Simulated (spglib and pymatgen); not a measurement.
```cif
data_I8Nb8Se8
_chemical_formula_sum 'Nb8 Se8 I8'
_space_group_name_H-M_alt 'Imm2'
_space_group_IT_number 44
_space_group_name_Hall 'I 2 -2'
_cell_length_a 7.64936
_cell_length_b 7.83612
_cell_length_c 10.99632
_cell_angle_alpha 90.000
_cell_angle_beta 90.000
_cell_angle_gamma 90.000
loop_
_atom_site_label
_atom_site_type_symbol
_atom_site_symmetry_multiplicity
_atom_site_Wyckoff_symbol
_atom_site_fract_x
_atom_site_fract_y
_atom_site_fract_z
_atom_site_occupancy
Nb1 Nb 4 d 0.00000 0.20081 0.40070 1
Nb2 Nb 4 c 0.18679 0.00000 0.60017 1
Se1 Se 4 d 0.50000 0.23153 0.12872 1
Se2 Se 4 c 0.25835 0.00000 0.37052 1
I1 I 4 d 0.00000 0.25775 0.12858 1
I2 I 4 c 0.24712 0.50000 0.37132 1
```

Q: Decompose the zone-centre vibrations into irreducible representations and say which are IR or Raman active.

A: Point group mm2, 12 atoms in the primitive cell, 36 modes. Γ = 12A1 + 6A2 + 9B1 + 9B2. Acoustic: A1 + B1 + B2. IR active: 11A1 + 8B1 + 8B2. Raman active: 11A1 + 6A2 + 8B1 + 8B2. Silent: none. (Labels as in phonopy's character tables, standard setting.)

The structure is the DFT-relaxed one (GGA, GGA+U or r2SCAN) of Materials Project entry mp-2355707. (spglib and pymatgen; tolerance 0.01 Å.)
